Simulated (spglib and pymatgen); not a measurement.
A powder of Na$_{2}$Sn$_{3}$Au is hexagonal.

Simulated powder pattern, Cu Kα, λ = 1.54184 Å (kinematic, ideal powder, no thermal factors, no anomalous dispersion; the 18 strongest lines at most, above 1 %, up to 2θ = 90°):

| 2θ (°) | I/Imax (%) |
|---|---|
| 10.56 | 13 |
| 15.80 | 20 |
| 21.21 | 66 |
| 23.57 | 52 |
| 30.62 | 15 |
| 31.91 | 65 |
| 37.18 | 100 |
| 37.31 | 26 |
| 43.19 | 12 |
| 44.49 | 63 |
| 46.07 | 18 |
| 49.79 | 16 |
| 53.69 | 17 |
| 60.62 | 17 |
| 63.74 | 14 |
| 67.02 | 16 |
| 68.89 | 13 |
| 72.12 | 16 |

**Question.** Index the lines and give the lattice centring and cell parameters.

**Answer.** Centring P, a = b = 9.6742 Å, c = 7.5496 Å, α = β = 90.00°, γ = 120.00°. Lines: 10.56° (1 0 -1 0), 15.80° (1 0 -1 1), 21.21° (2 0 -2 0), 23.57° (0002), 30.62° (2 1 -3 1), 31.91° (2 0 -2 2), 37.18° (2 2 -4 0), 37.31° (1 0 -1 3), 43.19° (4 0 -4 0), 44.49° (2 2 -4 2), 46.07° (2 1 -3 3), 49.79° (4 0 -4 2), 53.69° (3 1 -4 3), 60.62° (3 2 -5 3), 63.74° (4 2 -6 2), 67.02° (6 0 -6 0), 68.89° (2 1 -3 5), 72.12° (6 0 -6 2). The structure behind the pattern has space group P6₃/mmc (No. 194); the lines alone need not fix it.

Structure: Materials Project mp-570351, relaxed with DFT. Worked out with spglib and pymatgen to 0.01 Å.
